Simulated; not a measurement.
Output of an unnamed-code run (abridged):

```
WARN output.stress: scf.convergence.dr2_threshold = 1e-7 eV (the SCF's general default) is looser than the 7e-10 eV advised for a printed stress (1e-10 eV for …
WARN output.stress: scf.exx.energy_threshold = 1e-6 eV is looser than the 7e-8 eV advised for a stress under a hybrid functional (1e-8 eV for each atom of the …
WARN dft: RAYON_NUM_THREADS=1 ignored (pool sized by the plan → 1); use --threads N
basis.fft_grid_basis auto: the FFT boxes are laid along the combinations [[1, 0, 1], [0, 1, 1], [0, 0, 1]] of the cell's own vectors, 4.300, 4.300 and 8.017 Å …
Pseudopotentials: kind: paw
Pseudopotential: Cs, paw, valence charge 9
Pseudopotential: Mg, paw, valence charge 10
Pseudopotential: H, paw, valence charge 1
davidson cushion auto → on  (no smearing: the cushion is to keep the highest requested band from converging to the state above it …
Crystal: 7 atoms, lattice volume = 137.140 Å³
Basis set: ecut = 420 eV, 2681 PW (Γ), FFT grids on a1+a3, a2+a3, a3, exchange–correlation on 60×60×108 points (8 copies of the dense FFT grid, shifted against one another)
Bands: 23, of which v1, the nominal top of the filled ones, is band 16 counted from 1 (15 counted from 0)
Symmetry: 1 space group operations
Space group: P1 (ITA 1), of the structure as read, at distance tolerance 5.2e-5 Å
k-points: 23 of 45 (time reversal used)
PAW frozen core: Cs, regenerated for the run's functional, and the local potential with it
PAW frozen core: Mg, regenerated for the run's functional, and the local potential with it
Initial density: superposition of atomic densities (neutral atoms: chi_scale 0, normalization atom), corrected by the library's trained network
Initial wavefunctions: pseudopotential atomic-orbital guess
Eigensolver: davidson
Functional: x = pbe(κ = 0.804, μ = 0.2195149727645171), c = pbe(β = 0.06672455060314922), warm-up for x = pbe(κ = 0.804, μ = 0.2195149727645171) + 0.25 (exact − pbe) at short range (hse, ω = 0.20786987370883472 Å⁻¹), c = pbe(β = [...]
   [... inner SCF lines left out ...]
SCF 1 stopped early in 2 iterations: F = -13330.378657 eV  dr2 = 1.05e-4
Functional: x = pbe(κ = 0.804, μ = 0.2195149727645171) + 0.25 (exact − pbe) at short range (hse, ω = 0.20786987370883472 Å⁻¹), c = pbe(β = 0.06672455060314922); HSE06 as pw.x's `hse` composes it (authors' and Libxc's form: `xc: wpbeh`)
Exchange kernel: α = 0.2500, screened, ω = 0.2079 Å⁻¹, Wigner–Seitz truncation, v(0) = 1042.7562 eV·Å³, q-mesh 3×3×5, nearest image of the exchange supercell L = 16.92 Å, pair-density grid 27×27×54, without the augmentation charges, whose exchange [...]
SCF 2 stopped early in 6 iterations: F = -13340.855042 eV  dr2 = 5.53e-7
hybrid outer 1: dexx = +4.936e-3 eV, tail = 2.30e-5 eV
Exchange kernel: α = 0.2500, screened, ω = 0.2079 Å⁻¹, Wigner–Seitz truncation, v(0) = 1042.7562 eV·Å³, q-mesh 3×3×5, nearest image of the exchange supercell L = 16.92 Å, pair-density grid 27×27×54, without the augmentation charges, whose exchange [...]
SCF 3 converged in 4 iterations: F = -13340.855089 eV  dr2 = 4.27e-10
hybrid outer 2: dexx = +2.386e-7 eV, tail = 1.21e-8 eV, Δε = 2.21e-3 eV (about 7.53e-5 eV left of the loop's levels), ΔF = 4.20e-4 eV/Å (tail 2.52e-4)
hybrid SCF converged: 2 outer / 10 inner (+2 warm-up), last move |dexx| = 2.39e-7 eV, tail = 1.21e-8 eV
Stability not checked (fock_operator)
Free energy (F): -13340.855089 eV
Frozen-core exchange: fock
Harris-Foulkes:  -13340.855089 eV  (|F-HF|=6.55e-11)
Internal energy: -13340.855089 eV  (E = F + TS)
E sigma→0 (E₀):  -13340.855089 eV
Fermi energy:    3.190356 eV
--- Per-component energies (eV) ---
  E_band       = -514.623332
  E_kinetic    = 415.479729
  E_local      = -2375.974280  (includes V_loc(G=0)·N_el)
  E_nonlocal   = 160.293027
  E_hartree    = 879.202721
  E_xc         = -334.247608
  E_vxc        = -272.926048  (∫ρ·V_xc dr)
  E_exx        = -90.528522  (= α·E_x^exact, valence–valence)
  E_paw        = -10428.239141  (= ΣΔE_a)
  E_vpaw       = -18.839730  (= ΣTr[D̂ρ^β])
  E_aug_tail   = -0.004406  (compensation charges beyond the density's cutoff)
  E_ewald      = -1566.486127
  E_core_change = -0.350483  (= ΣΔE_core)
  E_smearing   = -0.000000  (= −TS)
  E_closure    = 0.000001  (closes the sum)
  Σ components = -13340.855089   (vs F -13340.855089, Δ=0.00e0)
--- Forces (eV/Å), atoms counted from 1 ---
  atom   1  Cs     0.02453804     0.00134794    -0.07203842
  atom   2  Cs    -0.05151679     0.05340798     0.09813255
  atom   3  Mg     0.02311248    -0.03088614    -0.33373993
  atom   4  H      0.00720057     0.00539262     0.11836225
  atom   5  H      0.02216667    -0.01610667     0.04142641
  atom   6  H      0.04630495    -0.02401835     0.03228113
  atom   7  H     -0.07180178     0.01085904     0.11555503
  max |Σ_I F_I| component: 2.10e-5 eV/Å
--- Stress (GPa, compression-positive) ---
       -0.031563       0.003714      -0.083865
        0.003714      -0.027884      -0.033431
       -0.083865      -0.033431       0.122741
  P = ⅓ Tr σ = 0.0211 GPa (0.211 kbar)
  The stress holds the Pulay correction. Without it, at fixed plane waves, as pw.x and ABINIT print it: P = -0.0255 GPa
--- Band table (eV; the first three rows and the last of 23) ---
  k-point 0: bands = ["-75.5223", "-40.4316", "-40.4315", "-40.3830", "-19.0741", "-18.9128", "-5.5977", "-4.6777", "-4.6757", "-4.5668", "-4.4705", "-4.4693", "-0.9551", "1.4409", "3.0399", "3.1393", "8.0641", "8.6491", "9.3952", "9.3972", [...]
  k-point 1: bands = ["-75.5222", "-40.4320", "-40.4319", "-40.3830", "-19.0240", "-18.8887", "-5.3947", "-5.0273", "-4.9253", "-4.9063", "-4.6899", "-4.4693", "-0.1828", "1.9578", "2.4931", "3.0746", "7.2947", "8.7535", "9.2746", "9.8257", [...]
  k-point 2: bands = ["-75.5222", "-40.4327", "-40.4326", "-40.3829", "-18.9505", "-18.8453", "-5.3920", "-5.2481", "-5.0309", "-5.0186", "-4.9792", "-4.6129", "0.6714", "1.6670", "1.8250", "1.9531", "7.7284", "8.5776", "9.1964", "9.7131", "9.8682", [...]
  k-point 22: bands = ["-75.5222", "-40.4327", "-40.4317", "-40.3830", "-18.9818", "-18.8803", "-5.6210", "-5.4095", "-4.9786", "-4.6698", "-4.6581", "-4.5472", "0.5633", "1.6513", "2.2930", "2.8845", "7.7444", "8.4350", "9.0629", "9.3675", [...]
```

The structure:

```xyz
7
Lattice="-2.1499 2.1499 7.4178 2.1499 -2.1499 7.4178 2.1499 2.1499 -7.4178" Properties=species:S:1:pos:R:3 pbc="T T T"
Cs    -0.0049     0.0010     9.5908
Cs     0.0145    -0.0225     5.2471
Mg    -0.0109     0.0136     0.0339
H     -0.0098     2.1462    -0.0366
H      2.1447     0.0120     0.0041
H     -0.0287     0.0073    12.8992
H      0.0449    -0.0077     1.9328
```

Q: Write an input that gives this output.

A: Other spellings and defaults could give the same log, and not every line can be read from it. The input that was run (DFT, HSE06, plane waves, default PAW files made with PBE):

Input for the unnamed code:
```yaml
crystal:
  lattice:
    - [-2.149875, 2.149875, 7.417835]
    - [2.149875, -2.149875, 7.417835]
    - [2.149875, 2.149875, -7.417835]
  atoms:
    - { symbol: Cs, position: [0.646701, 0.645337, -0.000905] }
    - { symbol: Cs, position: [0.348450, 0.357046, -0.001868] }
    - { symbol: Mg, position: [0.005450, -0.000249, 0.000634] }
    - { symbol: H, position: [0.496682, -0.004745, 0.496871] }
    - { symbol: H, position: [0.003064, 0.499075, 0.501588] }
    - { symbol: H, position: [0.871168, 0.862803, -0.004972] }
    - { symbol: H, position: [0.128485, 0.140733, 0.008652] }
basis:
  ecutwfc: 420.0
kpoints:
  mp_grid: { grid: [3, 3, 5] }
hamiltonian:
  xc: hse06
  pseudopotentials: { kind: paw }
scf:
  occupations: { method: fixed }
output:
  forces: true
  eigenvalues: true
  stress: true
```

The starting cell comes from a database of computed structures (which also holds hypothetical and non-ambient phases and stackings), without a prior relaxation at this level. Its atoms were displaced at random from the sites of space group no. 139. The unnamed code's pressure includes its estimate of the finite-basis (Pulay) stress.

The unnamed code is a quantum-chemistry and plane-wave program.
